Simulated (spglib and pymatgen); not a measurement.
Tb6CoTe2: a form to analyse

Tb6CoTe2: hexagonal, a = 8.3691 Å, b = 8.3691 Å, c = 3.9598 Å, α = 90.00°, β = 90.00°, γ = 120.00°.

Compute d for (-1 -2 3) and (-1 0 1) and their interplanar angle.

d(-1 -2 3) = 1.189 Å, d(-1 0 1) = 3.475 Å, angle between normals 18.6°; both lie in the zone [-1 -1 -1].

Compute d for (013) and (213) and their interplanar angle.

d(013) = 1.299 Å, d(213) = 1.189 Å, angle between normals 19.1°; both lie in the zone [0 3 -1].

Give the spacings of the planes (2 -1 -1) and (-2 -1 3) and the angle between them.

d(2 -1 -1) = 2.876 Å, d(-2 -1 3) = 1.189 Å, angle between normals 148.2°; both lie in the zone [-1 -1 -1].

Coordinates from mp-1079253 of the Materials Project (computed, not measured). (spglib and pymatgen; tolerance 0.01 Å.)
